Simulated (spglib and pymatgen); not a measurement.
# LuAu3: a form to analyse

Given:

```
LuAu3
1.0
    4.93175     0.00000     0.00000
    0.00000     6.03501     0.00000
    0.00000     0.00000     5.08390
Lu Au
2 6
Direct
  0.00000   0.00000   0.34506
  0.50000   0.50000   0.65494
  0.50000   0.00000   0.66271
  0.00000   0.50000   0.33729
  0.00000   0.74583   0.83835
  0.00000   0.25417   0.83835
  0.50000   0.75417   0.16165
  0.50000   0.24583   0.16165
```

Question: Reduce this cell to its standard setting and name the space group.

Answer: Orthorhombic, point group mmm, Pearson symbol oP8; the primitive cell holds 8 atoms. Sites, in one of the equivalent choices of origin:

Space group Pmmn, origin choice 1 (No. 59); a = 4.9318 Å, b = 6.0350 Å, c = 5.0839 Å, α = 90.00°, β = 90.00°, γ = 90.00°

| atom | site | symmetry | x | y | z |
|---|---|---|---|---|---|
| Lu | 2a | mm2 | 0.0000 | 0.0000 | 0.3451 |
| Au | 2b | mm2 | 0.0000 | 0.5000 | 0.3373 |
| Au | 4e | m.. | 0.5000 | 0.2458 | 0.1616 |

Coordinates from mp-1025526 of the Materials Project (computed, not measured). Worked out with spglib and pymatgen to 0.01 Å.
